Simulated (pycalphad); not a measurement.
Phase fractions of Li-25Al (at.%)

Source of the numbers: pycalphad with the COST 507 light-alloy database (1999); pressure 1 atm. The data set is of 1999 and partly superseded. Phase fractions are per mole of atoms.

```json
[
 {"T (°C)": "567", "liquid": "1.000", "ALLI": "-", "AL2LI3": "-", "AL4LI9": "-", "bcc": "-"},
 {"T (°C)": "487", "liquid": "0.733", "ALLI": "-", "AL2LI3": "0.267", "AL4LI9": "-", "bcc": "-"},
 {"T (°C)": "407", "liquid": "0.566", "ALLI": "-", "AL2LI3": "0.434", "AL4LI9": "-", "bcc": "-"},
 {"T (°C)": "327", "liquid": "0.256", "ALLI": "-", "AL2LI3": "-", "AL4LI9": "0.744", "bcc": "-"},
 {"T (°C)": "247", "liquid": "0.211", "ALLI": "-", "AL2LI3": "-", "AL4LI9": "0.789", "bcc": "-"},
 {"T (°C)": "167", "liquid": "-", "ALLI": "-", "AL2LI3": "-", "AL4LI9": "0.812", "bcc": "0.188"},
 {"T (°C)": "87", "liquid": "-", "ALLI": "-", "AL2LI3": "-", "AL4LI9": "0.812", "bcc": "0.188"}
]
```

Database names, with the compositions (at.%) that they take in these runs: ALLI: Li 55 Al 45; AL2LI3: Li 60 Al 40; AL4LI9: Li 69 Al 31.
